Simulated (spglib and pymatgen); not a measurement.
A powder of HfCuSn is hexagonal.

Simulated powder pattern, Cu Kα1, λ = 1.54056 Å (kinematic, ideal powder, no thermal factors, no anomalous dispersion; the 18 strongest lines at most, above 1 %, up to 2θ = 90°):

| 2θ (°) | I/Imax (%) |
|---|---|
| 23.07 | 16 |
| 26.98 | 10 |
| 36.43 | 100 |
| 40.53 | 73 |
| 47.15 | 2.7 |
| 48.68 | 7.5 |
| 55.62 | 30 |
| 57.44 | 5.6 |
| 62.72 | 5.2 |
| 63.89 | 2.4 |
| 65.15 | 3.0 |
| 71.06 | 29 |
| 72.65 | 17 |
| 73.73 | 12 |
| 77.39 | 2.9 |
| 78.55 | 3.2 |
| 79.61 | 3.4 |
| 87.70 | 8.0 |

Question: Assign Miller indices and find the cell.

Answer: Centring P, a = b = 4.448 Å, c = 6.412 Å, α = β = 90.00°, γ = 120.00°. Lines: 23.07° (1 0 -1 0), 26.98° (1 0 -1 1), 36.43° (1 0 -1 2), 40.53° (1 1 -2 0), 47.15° (2 0 -2 0), 48.68° (1 0 -1 3), 55.62° (2 0 -2 2), 57.44° (0004), 62.72° (1 0 -1 4), 63.89° (2 1 -3 0), 65.15° (2 0 -2 3), 71.06° (2 1 -3 2), 72.65° (1 1 -2 4), 73.73° (3 0 -3 0), 77.39° (2 0 -2 4), 78.55° (1 0 -1 5), 79.61° (2 1 -3 3), 87.70° (2 2 -4 0). The structure behind the pattern has space group P6₃mc (No. 186); the lines alone need not fix it.

The structure is the DFT-relaxed one (GGA, GGA+U or r2SCAN) of Materials Project entry mp-1018713. Worked out with spglib and pymatgen to 0.01 Å.
